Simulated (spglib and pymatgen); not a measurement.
```
Cl2
1.0
   10.81555     0.00000     0.00000
    0.00000    10.81555     0.00000
    0.00000     0.00000     8.77994
Cl
16
Cartesian
  6.46153   3.86483   5.65542
  1.54295   1.05376   1.26545
  4.35402   6.95072   5.65542
  9.27260   9.76179   1.26545
  1.05376   1.54295   3.12452
  6.95072   4.35402   7.51449
  9.76179   9.27260   3.12452
  3.86483   6.46153   7.51449
  9.76179   1.54295   7.51449
  3.86483   4.35402   3.12452
  1.05376   9.27260   7.51449
  6.95072   6.46153   3.12452
  4.35402   3.86483   1.26545
  9.27260   1.05376   5.65542
  6.46153   6.95072   1.26545
  1.54295   9.76179   5.65542
```

### Question
Compute the reciprocal basis b1, b2, b3 (a_i·b_j = 2π δ_ij).

### Answer
rows in 1/Å:
```
0.5809  0.0000  0.0000
0.0000  0.5809  0.0000
0.0000  0.0000  0.7156
```

Zone volume 0.2415 Å⁻³.

### Question
Reduce the Γ-centred 3×3×4 Monkhorst–Pack mesh by symmetry and time reversal: how many points are left?

### Answer
9 of 36.

Coordinates from mp-570778 of the Materials Project (computed, not measured). Analysis: spglib and pymatgen, 0.01 Å.
